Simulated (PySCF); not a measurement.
Delta-SCF ions had no search for a lower state. Excitations are Tamm–Dancoff values on a coarser integration grid. The basis has no diffuse functions, so Rydberg states are missing or too high.

## C5H5NO, SMILES `O=c1cccc[nH]1` (charge 0, multiplicity 1)

Method: PBE0-D4/def2-TZVP // PBE0-D4/def2-SVP in PySCF.

| Quantity | Value |
|---|---|
| HOMO | -6.46 eV |
| dipole moment | 4.26 D |
| HOMO–LUMO gap | 5.18 eV |
| LUMO | -1.28 eV |
| S1 excitation (TDA) | 4.69 eV |
| S1 oscillator strength | 0.139 |
| brightest of the four lowest singlets (TDA) | 4.69 eV |
| T1 excitation (TDA) | 2.96 eV |
| S1–T1 gap (TDA) | 1.72 eV |
| vertical ionisation energy (Delta-SCF) | 8.41 eV |
| total energy | -323.2829 Ha |
| cost | roughly 4 core-minutes |

```xyz
12

O      2.6553     0.0776    -0.0168
C      1.4390     0.0926    -0.0072
C      0.5777     1.2608     0.0436
C     -0.7822     1.1509     0.0495
C     -1.4244    -0.1205     0.0060
C     -0.6327    -1.2293    -0.0420
N      0.7180    -1.1125    -0.0476
H      1.0823     2.2273     0.0765
H     -1.3951     2.0560     0.0885
H     -2.5095    -0.2159     0.0105
H     -1.0311    -2.2455    -0.0776
H      1.3029    -1.9415    -0.0834
```
Charge 0, spin multiplicity 1.
